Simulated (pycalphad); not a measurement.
All values are pycalphad results on the COST 507 light-alloy database (1999) (1 atm), not direct measurements. These are 1990s assessments: newer ones move some temperatures and phases. Amounts are mole fractions of atoms.

Problem. Give the equilibrium state of W-5.3Ti (at.%) at 3550 K.

Solution. BCC_A2, fraction 0.645, with 2.6 Ti at.%; LIQUID, fraction 0.355, with 10.2 Ti at.%.

BCC_A2 is bcc.
